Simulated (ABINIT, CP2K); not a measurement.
A CP2K input for a self-consistent single point of CrB4 (P1, 5 atoms in the cell) (DFT LDA (Pade form), GPW, TZVP-MOLOPT-SR-GTH basis, GTH-PADE potentials (GTH_POTENTIALS)):

```
&GLOBAL
  PROJECT calc
  RUN_TYPE ENERGY_FORCE
  PRINT_LEVEL LOW
&END GLOBAL
&FORCE_EVAL
  METHOD Quickstep
  STRESS_TENSOR ANALYTICAL
  &DFT
    BASIS_SET_FILE_NAME BASIS_MOLOPT_UCL
    POTENTIAL_FILE_NAME GTH_POTENTIALS
    &QS
      METHOD GPW
      EPS_DEFAULT 1E-10
    &END QS
    &MGRID
      CUTOFF 600
      REL_CUTOFF 60
      NGRIDS 5
    &END MGRID
    &SCF
      SCF_GUESS ATOMIC
      EPS_SCF 1E-7
      MAX_SCF 100
      ADDED_MOS 5
      &DIAGONALIZATION
        ALGORITHM STANDARD
      &END DIAGONALIZATION
      &MIXING
        METHOD BROYDEN_MIXING
        ALPHA 0.4
        NBUFFER 12
        BETA 1.5
      &END MIXING
      &SMEAR ON
        METHOD FERMI_DIRAC
        ELECTRONIC_TEMPERATURE [K] 1160.45
      &END SMEAR
    &END SCF
    &KPOINTS
      SCHEME MONKHORST-PACK 6 9 9
      GAMMA_CENTERED T
    &END KPOINTS
    &XC
      &XC_FUNCTIONAL PADE
      &END XC_FUNCTIONAL
    &END XC
    &PRINT
      &MO
        EIGENVALUES T
        OCCUPATION_NUMBERS T
        NDIGITS 8
        FILENAME mo
        &EACH
          QS_SCF 0
        &END EACH
        ADD_LAST NUMERIC
      &END MO
      &MULLIKEN OFF
      &END MULLIKEN
    &END PRINT
  &END DFT
  &SUBSYS
    &CELL
      A 3.88354300 0.00000000 0.00000000
      B -0.04557200 3.88327600 0.00000000
      C -0.99997400 -2.84992800 2.44128500
      PERIODIC XYZ
    &END CELL
    &COORD
      SCALED
      Cr      -0.00899900    -0.03096500    -0.03413600
      B        0.50839700     0.33243400     0.17680900
      B        0.48252300     0.68984400     0.84187200
      B        0.15147600     0.33693600     0.82411600
      B        0.86660300     0.67175000     0.19133900
    &END COORD
    &KIND Cr
      BASIS_SET TZVP-MOLOPT-SR-GTH-q14
      POTENTIAL GTH-PADE-q14
    &END KIND
    &KIND B
      BASIS_SET TZVP-MOLOPT-SR-GTH-q3
      POTENTIAL GTH-PADE-q3
    &END KIND
  &END SUBSYS
  &PRINT
    &FORCES ON
    &END FORCES
    &STRESS_TENSOR ON
    &END STRESS_TENSOR
  &END PRINT
&END FORCE_EVAL
```

Give the ABINIT input for the same structure, mesh, smearing and functional.

One input that does it (others would too):

```
# CrB4, JTH v2.0 LDA PAW
pp_dirpath "./"
pseudos "Cr.LDA_PW-JTH.xml, B.LDA_PW-JTH.xml"
acell 3*1.0 Angstrom
rprim
        -1.4248550000    2.3662700000    2.7299200000
         1.4248550000   -2.3662700000    2.7299200000
         1.4248550000    2.3662700000   -2.7299200000
natom 5
ntypat 2
znucl 24 5
typat 1 2 2 2 2
xred
         0.9910010000    0.9690350000    0.9658640000
         0.5083970000    0.3324340000    0.1768090000
         0.4825230000    0.6898440000    0.8418720000
         0.1514760000    0.3369360000    0.8241160000
         0.8666030000    0.6717500000    0.1913390000
ecut 30
pawecutdg 60
pawovlp -1
ixc 7
occopt 3
tsmear 0.1 eV
nband 18
kptopt 1
ngkpt 6 9 9
nshiftk 1
shiftk 0 0 0
nstep 60
tolvrs 1.0e-12
prtwf 0
prtden 0
prtvol 1
enunit 2
```

Basis settings and potentials, where a program has them, do not carry over. This input uses DFT, LDA (PW92), plane waves, PAW (JTH v2.0 LDA PAW). LDA parametrisations can differ slightly between programs.

The starting cell comes from a database of computed structures (which also holds hypothetical and non-ambient phases and stackings), without a prior relaxation at this level. Its atoms were displaced at random from the sites of space group no. 71.
